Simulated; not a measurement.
## Sc2NOF MXene monolayer in a perpendicular field

Aim: how the Sc2NOF MXene monolayer screens a field along its normal, and what the field does to its bands. A positive field points along +c.

Method: plane-wave DFT, PBE-D3(BJ), built-in PAW.

### 1. Set-up

The cell holds 5 atoms: 1 F, 2 Sc, 1 N and 1 O. Its edges and angles: a = 3.155 Å, b = 3.155 Å, c = 40.551 Å, α = 90.0°, β = 90.0°, γ = 120.0°. Vacuum lies along c.

### 2. Relaxing the slab

The starting cell is a guess, so the in-plane lattice and the atoms are relaxed first, with the slab cut off from its images along the normal.

File input.yaml:

```yaml
crystal:
  lattice:
    - [3.15458, 0.0, 0.0]
    - [-1.57729, 2.7319464183, 0.0]
    - [0.0, 0.0, 40.5509642317]
  atoms:
    - { symbol: F, position: [0.3333333333, 0.6666666667, 0.4414198365] }
    - { symbol: Sc, position: [0.6666666667, 0.3333333333, 0.4671999046] }
    - { symbol: "N", position: [0.0, 0.0, 0.4978949386] }
    - { symbol: Sc, position: [0.3333333333, 0.6666666667, 0.5285899725] }
    - { symbol: O, position: [0.6666666667, 0.3333333333, 0.5585801635] }
  periodic: [true, true, false]
kpoints:
  mp_grid: { grid: [12, 12, 1] }
hamiltonian:
  xc: pbe
  dispersion: d3bj
scf:
  occupations: { method: fermi_dirac, width: 0.05 }
  convergence: { dr2_threshold: 1.0e-09 }
relax:
  f_tol: 0.004
  max_steps: 90
  cell: {}
output:
  write_potential: true
  write_density: true
  volumetric_format: npy
```

Command:

```console
$ dft run input.yaml --threads 2 --pin off --max-ram 3072MiB --backend cpu --events-out ev --progress --plain --runs-dir out
```

Numbers of over 12 decimals in the logs are rounded to 6 here.

Output:

```text
Warning: relax.cell: scf.convergence.dr2_threshold = 1e-9 eV is looser than the 2.29788973243e-10 eV advised for a relaxation that steers and ends on the stress (1e-10 eV for each atom of the cell: 5, times the square of relax.cell.stress_2d_tol = 0.05 N/m over 14.8 Å (the atoms' height at the walk's start and 5 Å past either face), 3.390e-2 GPa, over a crystal's default 0.05). What an SCF threshold leaves in a stress goes as its square root, and in the free energy as the threshold itself, and one threshold admits the most on a small cell: [figures from the program's tests cut] Set scf.convergence.dr2_threshold to 2.29788973243e-10 eV or tighter. [rest of the remark cut]
Engine: dft, aarch64-unknown-linux-gnu
Pseudopotentials: kind: paw
Pseudopotential: F, paw, valence charge 7, recommended cutoff 420 eV (normal), F.paw
Pseudopotential: Sc, paw, valence charge 11, recommended cutoff 420 eV (normal), Sc.paw
Pseudopotential: N, paw, valence charge 5, recommended cutoff 420 eV (normal), N.paw
Pseudopotential: O, paw, valence charge 6, recommended cutoff 420 eV (normal), O.paw
Functional definition: PBE
  parameter kappa = 0.804
  parameter beta = 0.066725
  exchange = pbe_x(kappa = kappa, mu = beta*pi^2/3)
  correlation = pbe_c(beta = beta)
Crystal: 5 atoms, lattice volume = 349.474 Å³
Basis set: ecut = 420 eV, 6771 PW (Γ), exchange–correlation on 48×48×576 points (8 copies of the dense FFT grid, shifted against one another)
Bands: 25, of which v1, the nominal top of the filled ones, is band 20 counted from 1 (19 counted from 0)
Symmetry: 6 space group operations
Space group: P3m1 (ITA 156), of the structure as read, at distance tolerance 7.0e-5 Å
k-points: 19 of 144 (time reversal used)
Non-local potential: F, projectors of the file, l = 0: 2, l = 1: 2, l = 2: 1
Non-local potential: Sc, projectors of the file, l = 0: 3, l = 1: 2, l = 2: 3, l = 3: 1
Non-local potential: N, projectors of the file, l = 0: 2, l = 1: 2, l = 2: 1
Non-local potential: O, projectors of the file, l = 0: 2, l = 1: 2, l = 2: 1
PAW form: soft (Blöchl's): semilocal exchange-correlation on the pseudo side does not see the compensation charge
PAW one-centre angular grid: F, 110 points (default); XC on 64 Gauss nodes
PAW one-centre angular grid: Sc, 590 points (default); XC on 64 Gauss nodes
PAW one-centre angular grid: N, 110 points (default); XC on 64 Gauss nodes
PAW one-centre angular grid: O, 110 points (default); XC on 64 Gauss nodes
Initial density: superposition of atomic densities (neutral atoms: chi_scale 0, normalization atom), corrected by the library's trained network
Initial wavefunctions: pseudopotential atomic-orbital guess
Functional: x = pbe(κ = 0.804, μ = 0.219515), c = pbe(β = 0.066725)
SCF iter   1: F=—  HF=-6039.717939 eV  |F-HF|=—  |Δ(HF+E_count)|=         —  Δρ=4.68e-3  dr2=4.28e-1  ethr=1.77e-3  ⟨swp⟩=10.8  Hψ=3293  notcnv=0
preconditioner: auto → Resta (q_TF=auto, 1.901 Å⁻¹)  ε∞=2.1  [insulator: Δε(μ)=0.957 eV  Ē_g=8.841 eV  σ=0.050 eV  W_gap=1.00  n_scr=24 (ndim 8)  ℏωp=9.3 eV  f_vac=0.811  D(μ)=0.00/eV (n_scr^D=0)  ε∞_Penn≈2.1  vacuum switching on, ρ_ref=5.7e-3 e/Å³]
SCF iter   2: F=—  HF=-6040.068581 eV  |F-HF|=—  |Δ(HF+E_count)|=   3.51e-1  Δρ=3.01e-2  dr2=1.84e1  ethr=1.07e-3  ⟨swp⟩=3.5  Hψ=971  notcnv=0  defer=6  recentre
preconditioner: auto → LDOS  [insulator: Δε(μ)=0.139 eV  Ē_g=8.257 eV  σ=0.050 eV  W_gap=0.60  n_scr=24 (ndim 8)  ℏωp=9.3 eV  f_vac=0.811  D(μ)=3.26/eV (n_scr^D=16)  ε∞_Penn≈2.3  β→1.0]
SCF iter   3: F=—  HF=-6039.705251 eV  |F-HF|=—  |Δ(HF+E_count)|=   3.63e-1  Δρ=3.78e-3  dr2=3.19e-1  ethr=1.07e-3  ⟨swp⟩=2.8  Hψ=951  notcnv=0
SCF iter   4: F=—  HF=-6039.684975 eV  |F-HF|=—  |Δ(HF+E_count)|=   2.03e-2  Δρ=2.74e-3  dr2=9.61e-2  ethr=7.97e-4  ⟨swp⟩=1.6  Hψ=656  notcnv=0  defer=3
SCF iter   5: F=—  HF=-6039.672726 eV  |F-HF|=—  |Δ(HF+E_count)|=   1.22e-2  Δρ=1.23e-3  dr2=5.46e-3  ethr=2.40e-4  ⟨swp⟩=3.7  Hψ=873  notcnv=0  defer=5
SCF iter   6: F=—  HF=-6039.674508 eV  |F-HF|=—  |Δ(HF+E_count)|=   1.78e-3  Δρ=1.27e-3  dr2=4.06e-2  ethr=1.36e-5  ⟨swp⟩=4.2  Hψ=1273  notcnv=0  defer=1
SCF iter   7: F=—  HF=-6039.672444 eV  |F-HF|=—  |Δ(HF+E_count)|=   2.06e-3  Δρ=3.79e-4  dr2=3.65e-3  ethr=1.36e-5  ⟨swp⟩=3.2  Hψ=764  notcnv=0  defer=1
SCF iter   8: F=—  HF=-6039.672272 eV  |F-HF|=—  |Δ(HF+E_count)|=   1.73e-4  Δρ=1.00e-4  dr2=2.35e-4  ethr=9.13e-6  ⟨swp⟩=1.9  Hψ=569  notcnv=0  defer=1
SCF iter   9: F=—  HF=-6039.672285 eV  |F-HF|=—  |Δ(HF+E_count)|=   1.36e-5  Δρ=4.75e-5  dr2=7.85e-6  ethr=5.86e-7  ⟨swp⟩=2.9  Hψ=792  notcnv=0  defer=1
SCF iter  10: F=—  HF=-6039.672276 eV  |F-HF|=—  |Δ(HF+E_count)|=   9.04e-6  Δρ=5.35e-5  dr2=1.28e-5  ethr=1.96e-8  ⟨swp⟩=3.4  Hψ=1086  notcnv=0  defer=1
SCF iter  11: F=—  HF=-6039.672276 eV  |F-HF|=—  |Δ(HF+E_count)|=   6.39e-7  Δρ=1.54e-5  dr2=9.30e-7  ethr=1.96e-8  ⟨swp⟩=3.2  Hψ=871  notcnv=0  defer=1
SCF iter  12: F=—  HF=-6039.672275 eV  |F-HF|=—  |Δ(HF+E_count)|=   6.53e-7  Δρ=5.55e-6  dr2=2.64e-7  ethr=2.32e-9  ⟨swp⟩=2.9  Hψ=901  notcnv=0  defer=1
SCF iter  13: F=—  HF=-6039.672275 eV  |F-HF|=—  |Δ(HF+E_count)|=   4.36e-9  Δρ=8.06e-7  dr2=2.15e-9  ethr=6.59e-10  ⟨swp⟩=2.9  Hψ=812  notcnv=0  defer=1
SCF iter  14: F=—  HF=-6039.672275 eV  |F-HF|=—  |Δ(HF+E_count)|=   4.93e-9  Δρ=6.94e-7  dr2=3.41e-9  ethr=2.50e-12  ⟨swp⟩=13.0  Hψ=3959  notcnv=0
SCF iter  15: F=-6039.672275 eV  HF=-6039.672275 eV  |F-HF|=1.02e-10  |Δ(HF+E_count)|=  2.78e-10  Δρ=1.18e-7  dr2=4.30e-11  ethr=2.50e-12  ⟨swp⟩=8.6  Hψ=3258  notcnv=0
SCF 1 converged in 15 iterations: F = -6039.672275 eV  dr2 = 4.30e-11
  greatest PAW one-centre occupation: 0.998 electrons in one spin orbital (limit 2), on the Sc atom at site 3 (counted from 0), in its partial waves of l = 0
relax step   1: F+E_penalty+E_count = -6039.67227499 eV  Δ(F+E_penalty+E_count) = +0.000e0 eV  max|allowed force component| = 6.860e0 eV/Å  Δτ_max = 0.0000 Å  P = +3.201 N/m  Ω = 349.474 Å³  fix = [c, alpha, beta]  reactions: c +0.000 N/m  (15 SCF iters, accepted)
Crystal: 5 atoms, lattice volume = 356.299 Å³
Basis set: ecut = 420 eV, 7047 PW (Γ), exchange–correlation on 48×48×576 points (8 copies of the dense FFT grid, shifted against one another)
Initial density: handed on by an earlier stage of this run
Initial wavefunctions: those handed on with the density
iter 1 solved again at ethr=2.59e-3 eV; its pass at ethr=3.10e-3 eV (dr2=1.03e0 eV) is discarded
SCF iter   1: F=—  HF=-6041.580854 eV  |F-HF|=—  |Δ(HF+E_count)|=         —  Δρ=1.33e-2  dr2=1.05e0  ethr=2.59e-3  ⟨swp⟩=1.3  Hψ=3900  notcnv=0
[...]
SCF 3 converged in 11 iterations: F = -6041.438370 eV  dr2 = 9.94e-10
relax step   3: F+E_penalty+E_count = -6041.43836977 eV  Δ(F+E_penalty+E_count) = -1.298e-1 eV  max|allowed force component| = 3.618e-1 eV/Å  Δτ_max = 0.0697 Å  P = +1.399 N/m  Ω = 362.628 Å³  energy of the carried Pulay correction = -7.838e-3 eV  fix = [c, alpha, beta]  reactions: c +0.000 N/m  (11 SCF iters, accepted)
[... from here on, the SCF cycles and remarks between the steps are left out ...]
relax step   4: F+E_penalty+E_count = -6041.44690754 eV  Δ(F+E_penalty+E_count) = -8.538e-3 eV  max|allowed force component| = 1.213e-1 eV/Å  Δτ_max = 0.0549 Å  P = +0.369 N/m  Ω = 361.845 Å³  energy of the carried Pulay correction = -7.379e-3 eV  fix = [c, alpha, beta]  reactions: c +0.000 N/m  (11 SCF iters, accepted)
relax step   5: F+E_penalty+E_count = -6041.44890799 eV  Δ(F+E_penalty+E_count) = -2.000e-3 eV  max|allowed force component| = 6.945e-2 eV/Å  Δτ_max = 0.0213 Å  P = -0.075 N/m  Ω = 363.508 Å³  energy of the carried Pulay correction = -8.352e-3 eV  fix = [c, alpha, beta]  reactions: c -0.000 N/m  (10 SCF iters, accepted)
relax step   6: F+E_penalty+E_count = -6041.44878902 eV  Δ(F+E_penalty+E_count) = +1.190e-4 eV  max|allowed force component| = 2.931e-2 eV/Å  Δτ_max = 0.0038 Å  P = -0.113 N/m  Ω = 363.831 Å³  energy of the carried Pulay correction = -8.540e-3 eV  fix = [c, alpha, beta]  reactions: c -0.000 N/m  (8 SCF iters, accepted)
relax step   7: F+E_penalty+E_count = -6041.44902215 eV  Δ(F+E_penalty+E_count) = -2.331e-4 eV  max|allowed force component| = 4.286e-3 eV/Å  Δτ_max = 0.0012 Å  P = -0.025 N/m  Ω = 363.532 Å³  energy of the carried Pulay correction = -8.366e-3 eV  fix = [c, alpha, beta]  reactions: c -0.000 N/m  (7 SCF iters, accepted)
relax step   8: F+E_penalty+E_count = -6041.44906067 eV  Δ(F+E_penalty+E_count) = -3.852e-5 eV  max|allowed force component| = 6.219e-4 eV/Å  Δτ_max = 0.0003 Å  P = -0.002 N/m  Ω = 363.470 Å³  energy of the carried Pulay correction = -8.330e-3 eV  fix = [c, alpha, beta]  reactions: c -0.000 N/m  (6 SCF iters, accepted)
relax step   9: F+E_penalty+E_count = -6041.45980174 eV  Δ(F+E_penalty+E_count) = -1.074e-2 eV  max|allowed force component| = 4.606e-4 eV/Å  Δτ_max = 0.0000 Å  P = +0.242 N/m  Ω = 363.470 Å³  fix = [c, alpha, beta]  reactions: c +0.000 N/m  stress off target by 2.42e-1 N/m on what of the cell is left free  SCF on the basis re-selected at this cell (its energy is not comparable with the rows above)  (9 SCF iters)
relax step  10: F+E_penalty+E_count = -6041.45955501 eV  Δ(F+E_penalty+E_count) = +2.467e-4 eV  max|allowed force component| = 5.551e-3 eV/Å  Δτ_max = 0.0018 Å  P = +0.012 N/m  Ω = 364.115 Å³  energy of the carried Pulay correction = -3.726e-4 eV  fix = [c, alpha, beta]  reactions: c +0.000 N/m  (8 SCF iters, accepted)
relax step  11: F+E_penalty+E_count = -6041.45953080 eV  Δ(F+E_penalty+E_count) = +2.420e-5 eV  max|allowed force component| = 7.394e-4 eV/Å  Δτ_max = 0.0005 Å  P = +0.001 N/m  Ω = 364.159 Å³  energy of the carried Pulay correction = -3.984e-4 eV  fix = [c, alpha, beta]  reactions: c +0.000 N/m  (6 SCF iters, accepted)
iter 1 solved again at ethr=1.33e-7 eV; its pass at ethr=3.10e-3 eV (dr2=5.31e-5 eV) is discarded
SCF iter   1: F=—  HF=-6041.459791 eV  |F-HF|=—  |Δ(HF+E_count)|=         —  Δρ=1.23e-5  dr2=3.55e-8  ethr=1.33e-7  ⟨swp⟩=6.4  Hψ=5011  notcnv=0
SCF iter   2: F=—  HF=-6041.459850 eV  |F-HF|=—  |Δ(HF+E_count)|=   5.96e-5  Δρ=6.09e-6  dr2=1.76e-8  ethr=8.88e-11  ⟨swp⟩=4.5  Hψ=1467  notcnv=0
SCF iter   3: F=—  HF=-6041.459891 eV  |F-HF|=—  |Δ(HF+E_count)|=   4.07e-5  Δρ=3.07e-6  dr2=5.05e-9  ethr=4.40e-11  ⟨swp⟩=3.5  Hψ=884  notcnv=0
SCF iter   4: F=-6041.459915 eV  HF=-6041.459913 eV  |F-HF|=1.12e-6  |Δ(HF+E_count)|=   2.25e-5  Δρ=3.62e-7  dr2=1.28e-10  ethr=2.50e-12  ⟨swp⟩=13.8  Hψ=4313  notcnv=0
SCF 12 converged in 4 iterations: F = -6041.459915 eV  dr2 = 1.28e-10
relax step  12: F+E_penalty+E_count = -6041.45991452 eV  Δ(F+E_penalty+E_count) = -3.837e-4 eV  max|allowed force component| = 7.436e-4 eV/Å  Δτ_max = 0.0000 Å  P = +0.005 N/m  Ω = 364.159 Å³  fix = [c, alpha, beta]  reactions: c +0.000 N/m  stress off target by 5.21e-3 N/m on what of the cell is left free  SCF on the basis re-selected at this cell (its energy is not comparable with the rows above)  (4 SCF iters)
basis re-selected at this cell: Δ(F+E_penalty+E_count) = -3.837e-4 eV, ΔP = +0.004 N/m vs the last step (what re-selecting the basis moved, of the pressure what is left beyond the Pulay correction that the steps carried, after the strain that the cell walked since its last selection, with what the two solves' SCF thresholds leave and, on support functions, any second-order correction that the steps lacked; it is no m [...]
WARN: The output density's exchange-correlation potential varies sharply where the density is thin. Do not read a vacuum level from v_tot or v_xc, or from such a field of the output density. On a cell that repeats whose density bears no net charge and no dipole along the vacuum's axis use v_es (v_loc + v_h of the components); under efield.dipole_correction with no amplitude use v_es + v_field, which holds any externa [...]
SCF converged after 4 iterations
Free energy (F): -6041.459915 eV
Harris-Foulkes:  -6041.459913 eV  (|F-HF|=1.12e-6)
Internal energy: -6041.459915 eV  (E = F + TS)
E sigma→0 (E₀):  -6041.459915 eV
Fermi energy:    -5.287254 eV
--- Per-component energies (eV) ---
  E_band       = -922.606479
  E_kinetic    = 1040.916168
  E_local      = -134609.076687  (includes V_loc(G=0)·N_el)
  E_nonlocal   = 325.625048
  E_hartree    = 66603.320063
  E_xc         = -427.030192
  E_vxc        = -537.320268  (∫ρ·V_xc dr)
  E_paw        = -2394.569405  (= ΣΔE_a)
  E_vpaw       = -349.396722  (= ΣTr[D̂ρ^β])
  E_aug_tail   = 0.004640  (compensation charges beyond the density's cutoff)
  E_ewald      = 63420.266812
  E_disp       = -0.916361  (pairwise vdW)
  E_smearing   = -0.000000  (= −TS)
  E_closure    = -0.000000  (closes the sum)
  Σ components = -6041.459915   (vs F -6041.459915, Δ=0.00e0)
--- Forces (eV/Å), atoms counted from 1 ---
  atom   1  F      0.00000000     0.00000000    -0.00031735
  atom   2  Sc    -0.00000000    -0.00000000    -0.00051621
  atom   3  N      0.00000000     0.00000000     0.00074402
  atom   4  Sc     0.00000000    -0.00000000    -0.00003821
  atom   5  O      0.00000000     0.00000000     0.00013001
  max |Σ_I F_I| component: 2.27e-6 eV/Å
--- 2D stress c σ (N/m, compression-positive) ---
        0.005205       0.000000      -0.000000
        0.000000       0.005205      -0.000000
       -0.000000      -0.000000       0.000000
  P = ½ c Tr σ = 0.0052 N/m
--- Band table (eV; the first three rows and the last of 19) ---
  k-point 0: bands = [... 16 lower, -9.1429, -7.5421, -7.1217, -7.1217, -2.8544, -2.8544, -2.4903, -1.5169, ... 1 higher]
  k-point 1: bands = [... 16 lower, -9.0903, -7.5754, -7.1936, -7.1649, -2.9647, -2.7811, -2.3838, -1.7455, ... 1 higher]
  k-point 2: bands = [... 16 lower, -8.9467, -7.8423, -7.2695, -7.1830, -3.1399, -2.5772, -2.3998, -1.7771, ... 1 higher]
  k-point 18: bands = [... 16 lower, -8.9163, -8.1500, -7.9900, -7.2032, -2.6857, -2.5948, -2.3414, -1.5250, ... 1 higher]
--- Relaxed structure (10 steps of the walk, 10 accepted, 2 SCFs on fresh bases) ---
  F+E_penalty+E_count = -6041.45991452 eV   max|allowed force component| = 7.436e-4 eV/Å   (the final SCF, on the basis selected at the relaxed cell)
  cell:  # Å, volume = 364.1594 Å³
    - [3.220178, 0.0, 0]
    - [-1.610089, 2.788756, 0]
    - [0, 0, 40.5509642317]
  atoms:
    - { symbol: F, position: [0.333333, 0.666667, 0.440614] }
    - { symbol: Sc, position: [0.666667, 0.333333, 0.469838] }
    - { symbol: N, position: [-2.200934034992157e-18, 0, 0.495582] }
    - { symbol: Sc, position: [0.333333, 0.666667, 0.534747] }
    - { symbol: O, position: [0.666667, 0.333333, 0.552903] }
```

Wall time 1.7 min (2 threads of Arm Neoverse V2, shared host); peak memory 0.65 GiB.

Step by step:

```csv
step,energy less that of the first step (eV),largest force component (eV/Å),volume (Å³)
1,0.0000,6.8595,349.47
2,-1.6363,1.6982,356.30
3,-1.7661,0.3618,362.63
4,-1.7746,0.1213,361.84
5,-1.7766,0.0694,363.51
6,-1.7765,0.0293,363.83
7,-1.7767,0.0043,363.53
8,-1.7768,0.0006,363.47
9*,-1.7875,0.0005,363.47
10,-1.7873,0.0056,364.12
11,-1.7873,0.0007,364.16
12*,-1.7876,0.0007,364.16
```

Relaxation steps marked * repeat the geometry before them on a plane-wave basis chosen anew for their cell, so energy and pressure can jump there.

The run keeps the 6 symmetry operations that it works with, so distortions that break them were not tested.

```csv
cell as run,before,after,change
a (Å),3.155,3.220,+2.1 %
b (Å),3.155,3.220,+2.1 %
```

The atoms that moved most (Å, along periodic axes as changes of fractional coordinates times the final cell, across vacuum about the mean position):

```csv
atom,dx,dy,dz,length
Sc4,0.000,0.000,0.250,0.250
O5,0.000,0.000,-0.230,0.230
Sc2,0.000,0.000,0.107,0.107
N3,0.000,0.000,-0.094,0.094
F1,0.000,0.000,-0.033,0.033
```

The relaxed structure:

```xyz
5
Lattice="3.2202 0.0000 0.0000 -1.6101 2.7888 0.0000 0.0000 0.0000 40.5510" Properties=species:S:1:pos:R:3
F     0.0000    1.8592   17.8673
Sc    1.6101    0.9296   19.0524
N     0.0000    0.0000   20.0963
Sc    0.0000    1.8592   21.6845
O     1.6101    0.9296   22.4208
```

Numbers from this step:

| Quantity | Value |
| --- | --- |
| gap on the k-mesh | 3.656 eV |

The lattice constant a goes from 3.155 to 3.220 Å.

[end of part 1 of 2]

[Logs are printed without paths, hosts, clocks, repeated set-up lines and the standing remarks that a program may print on its own settings, such as how far it seeks lower states.]

[Hosts, paths, dates, database ids (printed as entryN), source tags and the programs' standing remarks are cut or masked in the printed files.]

[Maps of the electrostatic potential energy from the program leave out the sawtooth potential of an applied field or a dipole correction, so their vacuum need not be flat; planar profiles and work functions include it.]
